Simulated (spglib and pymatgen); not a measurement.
This cell was written in a non-standard basis with a shifted origin.

```xyz
2
Lattice="4.9462 -0.5867 -0.2450 -0.6362 -3.2107 -5.1565 2.1548 -1.2210 -4.3284" Properties=species:S:1:pos:R:3 pbc="T T T"
Li     3.7800    -2.0057    -5.0552
Pb     3.4619    -3.6111    -7.6334
```

Q: Reduce this cell to its standard setting and name the space group.

A: Cubic, point group m-3m, Pearson symbol cP2, CsCl type structure; the primitive cell holds 2 atoms. Sites, in one of the equivalent choices of origin:

Space group Pm-3m (No. 221); a = b = c = 3.526 Å, α = β = γ = 90.00°

| atom | site | symmetry | x | y | z |
|---|---|---|---|---|---|
| Li | 1a | m-3m | 0.0000 | 0.0000 | 0.0000 |
| Pb | 1b | m-3m | 0.5000 | 0.5000 | 0.5000 |

Structure: Materials Project mp-2314, relaxed with DFT. Analysis: spglib and pymatgen, 0.01 Å.
